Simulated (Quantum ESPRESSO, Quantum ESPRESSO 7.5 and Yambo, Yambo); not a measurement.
# Quasiparticle gap of MgIBr (1T monolayer (Janus)) in Yambo

How does a plane-wave GW calculation on MgIBr (1T monolayer (Janus)) run from the first input to the gap?

Main program and level: Quantum ESPRESSO 7.5 and Yambo 5.3.0; PBE and many-body steps on it, plane waves.

Most raw output is cut from this account.

## (1) Set-up

The cell holds 3 atoms: 1 Mg, 1 Br and 1 I. Cell: a = 4.057 Å, b = 4.057 Å, c = 15.000 Å, α = 90.0°, β = 90.0°, γ = 120.0°. Vacuum lies along c.

The structure was relaxed with PBE. The runs that relaxed it are not among those shown. Spin-orbit coupling is left out unless a step names it.

## (2) Ground state

This step: Quantum ESPRESSO 7.5; DFT, PBE, plane waves, norm-conserving pseudopotentials.

The ground-state density comes first.

The input, pw.in:

```
&control
  calculation = 'scf'
  prefix = 'x'
  outdir = 'o'
  pseudo_dir = 'pseudo'
/
&system
  ibrav = 0
  nat = 3
  ntyp = 3
  ecutwfc = 76.0
  nbnd = 31
  force_symmorphic = .true.
/
&electrons
  conv_thr = 1e-10
  electron_maxstep = 80
  mixing_beta = 0.5
/
ATOMIC_SPECIES
  Mg 24.305 Mg.upf
  Br 79.904 Br.upf
  I 126.9 I.upf
CELL_PARAMETERS angstrom
  4.0574663719 0.0000000000 0.0000000000
  -2.0287331860 3.5138689531 0.0000000000
  0.0000000000 0.0000000000 15.0000000000
ATOMIC_POSITIONS crystal
  Mg 0.0000000000 0.0000000000 0.5063725954
  Br 0.3333333333 0.6666666667 0.6025776570
  I 0.6666666667 0.3333333333 0.3910497476
K_POINTS automatic
  9 9 1 0 0 0
```

Launch:

```
OMP_NUM_THREADS=1 mpirun -n 4 pw.x -nk 4 -in pw.in > pw.out
```

Wall time 34 s (4 MPI ranks of Arm Neoverse V1, shared host); peak memory 0.7 GiB.

This step gave:

```
total energy               : -13811.8749 eV
gap                        : 3.550 eV
k of the valence top       : 0, 0, 0
k of the conduction bottom : 0, 0, 0
least direct gap           : 3.550 eV
```

The gap is direct, at Γ.

## (3) Bands along the symmetry lines

The cheap functional maps the bands first; the places of the edges decide which points the dearer methods must see.

The input, pw.in:

```
&control
  calculation = 'bands'
  prefix = 'x'
  outdir = 'o'
  pseudo_dir = 'pseudo'
/
&system
  ibrav = 0
  nat = 3
  ntyp = 3
  ecutwfc = 76.0
  nbnd = 32
  force_symmorphic = .true.
/
&electrons
  conv_thr = 1e-9
  electron_maxstep = 80
  diago_full_acc = .true.
  diago_thr_init = 5e-6
/
ATOMIC_SPECIES
  Mg 24.305 Mg.upf
  Br 79.904 Br.upf
  I 126.9 I.upf
CELL_PARAMETERS angstrom
  4.0574663719 0.0000000000 0.0000000000
  -2.0287331860 3.5138689531 0.0000000000
  0.0000000000 0.0000000000 15.0000000000
ATOMIC_POSITIONS crystal
  Mg 0.0000000000 0.0000000000 0.5063725954
  Br 0.3333333333 0.6666666667 0.6025776570
  I 0.6666666667 0.3333333333 0.3910497476
K_POINTS crystal
  25
  0.00000000 0.00000000 0.00000000 1
  0.06250000 0.00000000 0.00000000 1
  0.12500000 0.00000000 0.00000000 1
  0.18750000 0.00000000 0.00000000 1
  0.25000000 0.00000000 0.00000000 1
  0.31250000 0.00000000 0.00000000 1
  0.37500000 0.00000000 0.00000000 1
  0.43750000 0.00000000 0.00000000 1
  0.50000000 0.00000000 0.00000000 1
  0.47916667 0.04166667 0.00000000 1
  0.45833333 0.08333333 0.00000000 1
  0.43750000 0.12500000 0.00000000 1
  0.41666666 0.16666666 0.00000000 1
  0.39583333 0.20833333 0.00000000 1
  0.37500000 0.25000000 0.00000000 1
  0.35416666 0.29166666 0.00000000 1
  0.33333333 0.33333333 0.00000000 1
  0.29166666 0.29166666 0.00000000 1
  0.25000000 0.25000000 0.00000000 1
  0.20833333 0.20833333 0.00000000 1
  0.16666666 0.16666666 0.00000000 1
  0.12500000 0.12500000 0.00000000 1
  0.08333333 0.08333333 0.00000000 1
  0.04166667 0.04166667 0.00000000 1
  0.00000000 0.00000000 0.00000000 1
```

Wall time 20 s (4 MPI ranks); peak memory 0.54 GiB.

This step gave:

- gap: 3.550 eV
- k of the valence top: 0, 0, 0
- k of the conduction bottom: 0, 0, 0
- least direct gap: 3.550 eV

The gap is 3.550 eV, as in the run before at this level.

Electronic bands along the path, in eV, zero at the top of the highest filled band:

```
  point  band 23  band 24  band 25  band 26  band 27  band 28  band 29  band 30
      Γ    -1.49    -1.10     0.00     0.00     3.55     5.01     5.93     6.19
halfway    -1.78    -1.57    -0.96    -0.36     4.51     5.42     6.25     6.65
      M    -2.02    -1.86    -1.05    -0.67     3.81     5.50     5.99     7.07
halfway    -2.48    -1.92    -1.14    -0.99     4.35     6.30     6.50     7.07
      K    -2.77    -2.25    -1.35    -0.99     4.65     6.42     6.94     7.82
halfway    -2.17    -1.54    -0.99    -0.66     4.79     5.91     6.17     6.93
      Γ    -1.49    -1.10     0.00     0.00     3.55     5.01     5.93     6.19
```

## (4) Empty states on the mesh, 6×6×1 mesh, 310 bands

The sums over transitions need many empty states on a uniform mesh; this step solves for them.

The input, pw.in:

```
&control
  calculation = 'nscf'
  prefix = 'x'
  outdir = 'o'
  pseudo_dir = 'pseudo'
/
&system
  ibrav = 0
  nat = 3
  ntyp = 3
  ecutwfc = 76.0
  nbnd = 310
  force_symmorphic = .true.
/
&electrons
  conv_thr = 1e-9
  electron_maxstep = 80
  diago_full_acc = .true.
  diago_thr_init = 5e-6
/
ATOMIC_SPECIES
  Mg 24.305 Mg.upf
  Br 79.904 Br.upf
  I 126.9 I.upf
CELL_PARAMETERS angstrom
  4.0574663719 0.0000000000 0.0000000000
  -2.0287331860 3.5138689531 0.0000000000
  0.0000000000 0.0000000000 15.0000000000
ATOMIC_POSITIONS crystal
  Mg 0.0000000000 0.0000000000 0.5063725954
  Br 0.3333333333 0.6666666667 0.6025776570
  I 0.6666666667 0.3333333333 0.3910497476
K_POINTS automatic
  6 6 1 0 0 0
```

The job ended after 3.1 min (4 MPI ranks; peak memory 1.9 GiB; 12 min of CPU time).

This step gave:

```yaml
gap: 3.550 eV
k_of_the_valence_top: 0, 0, 0
k_of_the_conduction_bottom: 0, 0, 0
least_direct_gap: 3.550 eV
k_points_computed: 7
lowest_point_of_the_top_converged_band_above_the_valence_top: 69.7508 eV
```

On this mesh the gap is 3.550 eV.

## (5) Conversion and set-up

This step: Yambo 5.3.0; conversion and set-up on PBE, plane waves, norm-conserving pseudopotentials.

The states are converted to the many-body program's format and the q mesh is built.

Launch:

```
(cd o/x.save; p2y > p2y.log; mv SAVE ../..); yambo > setup.log
```

## (6) Screening and self-energy, 6×6×1 mesh, 158 bands, screening to 108.8 eV

G0W0 replaces the xc potential by the self-energy, built once from these orbitals. Only a window of levels is corrected, while the sums run over the empty bands that the input names.

This step: G0W0 on PBE, plane waves, norm-conserving pseudopotentials.

The input, gw2.in:

```
HF_and_locXC
gw0
dyson
ppa
em1d
rim_cut
rim_w
RandQpts= 3000000
RandGvec= 100 RL
CUTGeo= "slab z"
RandGvecW= 9 RL
EXXRLvcs= 76 Ry
VXCRLvcs= 304 Ry
Chimod= "HARTREE"
% BndsRnXp
 1 | 158 |
%
NGsBlkXp= 8 Ry
% LongDrXp
 1 | 1 | 0 |
%
% GbndRnge
 1 | 158 |
%
DysSolver= "n"
ExtendOut
PPAPntXp= 27.21138 eV
% QPkrange
 1 | 1 | 25 | 28 |
%
```

Launch:

```
OMP_NUM_THREADS=1 mpirun -n 4 yambo -F gw2.in -J gw2 -C gw2 > gw2.log
```

Numbers from this step:

```
G0W0 gap on the points computed              : 5.772 eV
starting gap on the mesh                     : 3.550 eV
k of the valence top                         : 0, 0, 0
k of the conduction bottom                   : 0, 0, 0
least direct G0W0 gap on the computed points : 5.772 eV
Z at the valence top                         : 0.8199
Z at the conduction bottom                   : 0.8521
```

The gap on the mesh goes from 3.55 eV to 5.77 eV, a correction of +2.22 eV.

Limits: finite bands, cutoff and mesh; no spin-orbit coupling. v1 is the top filled band, c1 the lowest empty one. Levels before and after the correction, in eV, zero at the valence-band top of each column:

```
           conduction bottom  valence top
Kohn-Sham               3.55         0.00
     G0W0               5.77         0.00
```

```
             level  energy (eV)
Kohn-Sham  Γ v2-v1        0.000
Kohn-Sham     Γ c1        3.550
Kohn-Sham     Γ c2        5.015
     G0W0  Γ v2-v1        0.000
     G0W0     Γ c1        5.772
     G0W0     Γ c2        7.342
```

## (7) Where the time went

Times are wall times on the hardware named with each run, good to a factor of about two.

```
                          step     time  memory (GiB)
                  ground state     34 s           0.7
bands along the symmetry lines     20 s          0.54
      empty states on the mesh  3.1 min           1.9
```

## (8) Results

```json
{
 "PBE gap": "3.55 eV, direct",
 "G0W0 gap on the mesh": "5.77 eV",
 "GW settings": "6×6×1 mesh, 158 bands, screening to 108.8 eV, Godby-Needs plasmon pole",
 "known limits": "not at the basis limit; no spin-orbit coupling"
}
```

In words: G0W0 moves the gap on the mesh from 3.55 eV to 5.77 eV (+2.22 eV), with Z of 0.82 and 0.85 at the edges. Only 1 of the mesh's irreducible points was corrected, so a valley elsewhere could overtake. The dearest step here is «screening and self-energy». Bands and cutoff are finite, so the gap is not at the basis limit. The miss can reach some tenths of an eV and take either sign; the mesh is an error of its own. In the G0W0 run levels were corrected at 1 k point alone, so a gap called «on the mesh» is the least over those, and an edge elsewhere would be missed. The many-body steps are scalar-relativistic: spin-orbit coupling is not in them.

[Paths, hosts, dates, memory and timing lines, banners, echoed tables and standing remarks are left out of the program output.]

[Logs are printed without paths, hosts, clocks, repeated set-up lines and the standing remarks that a program may print on its own settings, such as how far it seeks lower states.]

[Runs of the session that timed out or met a known fault of the program may be left out.]

[Hosts, paths, dates, database ids (printed as entryN), source tags and the programs' standing remarks are cut or masked in the printed files.]
